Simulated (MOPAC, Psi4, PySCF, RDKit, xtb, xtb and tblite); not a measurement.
Two geometries of C8H6O, SMILES C#Cc1ccc(O)cc1, relaxed at GFN2-xTB with one dihedral held; other torsions can differ between them too.

Structure A

```
15

C     -3.1597    -0.8672     1.5076
C     -2.1117    -0.5593     1.0095
C     -0.8763    -0.2001     0.4197
C     -0.0709    -1.1718    -0.1725
C      1.1348    -0.8217    -0.7456
C      1.5463     0.5075    -0.7538
O      2.7580     0.8844    -1.2551
C      0.7521     1.4785    -0.1501
C     -0.4499     1.1285     0.4272
H     -4.0754    -1.1344     1.9443
H     -0.3927    -2.2028    -0.1725
H      1.7576    -1.5780    -1.2051
H      3.0280     0.2847    -1.9599
H      1.0974     2.5002    -0.1450
H     -1.0695     1.8824     0.8897
```

Structure B

```
15

C     -3.1522    -0.8656     1.5035
C     -2.1026    -0.5600     1.0073
C     -0.8655    -0.1993     0.4214
C     -0.0563    -1.1695    -0.1693
C      1.1450    -0.8147    -0.7484
C      1.5676     0.5096    -0.7228
O      2.7800     0.8358    -1.2859
C      0.7556     1.4838    -0.1501
C     -0.4487     1.1318     0.4238
H     -4.0689    -1.1329     1.9378
H     -0.3836    -2.1986    -0.1817
H      1.7811    -1.5563    -1.2065
H      2.6604     1.4730    -1.9968
H      1.0792     2.5152    -0.1531
H     -1.0772     1.8852     0.8756
```

**Question.** Which is lower in energy at the level PBE0-D3(BJ)/def2-SVP // GFN2-xTB (Psi4), and by how much?

**Answer.** A is lower, by 2.63 kcal/mol (dihedral C5–C6–O7–H13: 30° in A, 120° in B).

E(B) − E(A) in kcal/mol at the other levels, on the same two geometries: GFN2-xTB (xtb and tblite) 3.04; MMFF94 // GFN2-xTB (RDKit) 2.15; PBE0/def2-SVP // GFN2-xTB (Psi4) 2.63; PBE/def2-SVP // GFN2-xTB (Psi4) 3.04; PBE-D3(BJ)/def2-SVP // GFN2-xTB (Psi4) 3.04; UFF // GFN2-xTB (RDKit) 3.59; PM7, restricted, heats of formation // GFN2-xTB (MOPAC) 1.82; AM1, restricted, heats of formation // GFN2-xTB (MOPAC) 1.60; GFN1-xTB // GFN2-xTB (xtb) 2.31; restricted B3LYP/6-31G*, spherical d, density fitting // GFN2-xTB (PySCF) 2.44; restricted Hartree-Fock/3-21G, density fitting // GFN2-xTB (PySCF) 1.24; restricted Hartree-Fock/6-31G*, spherical d, density fitting // GFN2-xTB (PySCF) 1.58; restricted BP86/6-31G*, spherical d, density fitting // GFN2-xTB (PySCF) 2.82.
